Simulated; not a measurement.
The structure below was handed to an optimiser as a first guess. [Al(Me)2(OSiH3)]+ (intended: bonds 2 Al–C, 1 Al–O, 6 C–H, 3 H–Si, 1 O–Si), reference geometry (rough parent molecule geometry).

```xyz
14

Al     0.0954     0.4994     0.2844
C      1.6203     1.6581    -0.2751
H      2.5876     1.1944    -0.0558
H      1.6075     2.6236     0.2369
H      1.6130     1.8549    -1.3507
C     -1.1527     0.7774     1.8170
H     -1.7976    -0.0951     1.9593
H     -1.8071     1.6404     1.6727
H     -0.6250     0.9513     2.7588
O     -0.1706    -0.8956    -0.6243
Si    -0.4375    -2.2759    -1.4422
H     -1.6797    -2.8560    -0.9256
H      0.7067    -3.1545    -1.1990
H     -0.5603    -1.9223    -2.8566
```
Charge +1, spin multiplicity 2.

**Question.** What does the optimisation end at, by PBE0/def2-TZVP, unrestricted?

**Answer.** After 28 energy evaluations the energy has fallen by 9.01 kcal/mol and the intended bonds are there. The end point (C1): very flat minimum (lowest mode 7i cm⁻¹; its symmetry is not resolved).

Final geometry:
Distances (Å): Al1–C2 2.090, Al1–C6 1.986, Al1–O10 1.635, C2–H3 1.092, C2–H4 1.085, C2–H5 1.092, C6–H7 1.095, C6–H8 1.090, C6–H9 1.089, O10–Si11 1.671, Si11–H12 1.480, Si11–H13 1.479, Si11–H14 1.479; angles (°): C2–Al1–C6 105.9, C2–Al1–O10 119.2, C6–Al1–O10 134.9, Al1–C2–H3 98.2, Al1–C2–H4 109.9, Al1–C2–H5 97.9, H3–C2–H4 115.9, H3–C2–H5 115.4, H4–C2–H5 115.9, Al1–C6–H7 101.4, Al1–C6–H8 108.7, Al1–C6–H9 108.8, H7–C6–H8 112.7, H7–C6–H9 112.7, H8–C6–H9 111.9, Al1–O10–Si11 179.7, O10–Si11–H12 107.1, O10–Si11–H13 107.3, O10–Si11–H14 107.3, H12–Si11–H13 111.7, H12–Si11–H14 111.5, H13–Si11–H14 111.7.

At the end point <S²> = 0.76. Bonds are judged by distance (1.2 times the sum of covalent radii, 1.32 for bridging hydrogen, 1.5 where pieces are held stiffly; atoms across a flat four-ring of two O, N, S or halogen bridges, and doubly bridged s-block atoms, are not joined).
